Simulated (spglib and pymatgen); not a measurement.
**GaI3 in P2₁/c**

```cif
data_Ga4I12
_chemical_formula_sum 'Ga4 I12'
_space_group_name_H-M_alt 'P21/c'
_space_group_IT_number 14
_space_group_name_Hall '-P 2ybc'
_cell_length_a 9.79608
_cell_length_b 6.30382
_cell_length_c 12.15655
_cell_angle_alpha 90.000
_cell_angle_beta 108.110
_cell_angle_gamma 90.000
loop_
_space_group_symop_operation_xyz
  'x, y, z'
  '-x, -y, -z'
  '-x, y+1/2, -z+1/2'
  'x, -y+1/2, z+1/2'
loop_
_atom_site_label
_atom_site_type_symbol
_atom_site_symmetry_multiplicity
_atom_site_Wyckoff_symbol
_atom_site_fract_x
_atom_site_fract_y
_atom_site_fract_z
_atom_site_occupancy
Ga1 Ga 4 e 0.19471 0.00424 0.04798 1
I1 I 4 e 0.66883 0.26581 0.29170 1
I2 I 4 e 0.32305 0.25154 0.45171 1
I3 I 4 e 0.00131 0.72253 0.38506 1
```

How many optical modes are there at Γ, of which symmetry, and which show in IR and Raman spectra?

Point group 2/m, 16 atoms in the primitive cell, 48 modes. Γ = 12Ag + 12Bg + 12Au + 12Bu. Acoustic: Au + 2Bu. IR active: 11Au + 10Bu. Raman active: 12Ag + 12Bg. Silent: none. (Labels as in phonopy's character tables, standard setting.)

State what symmetry allows for the dielectric, piezoelectric and elastic tensors.


```
Quantity                                                                                                    Result
------------------------  ----------------------------------------------------------------------------------------
Point group                                                                                                    2/m
Centre of inversion                                                                                            yes
Chiral (Sohncke) group                                                                                          no
Spontaneous polarisation                                                                                 forbidden
Dielectric tensor                                                       4 independent; non-zero ε11, ε22, ε33, ε13
Piezoelectric tensor                                                                                      all zero
Elastic tensor            13 independent; non-zero C11, C12, C13, C15, C22, C23, C25, C33, C35, C44, C46, C55, C66
```

(Cartesian frame: b along y, a along x; Voigt indices.)

Structure: Materials Project mp-30954, relaxed with DFT. Analysis: spglib and pymatgen, 0.01 Å.
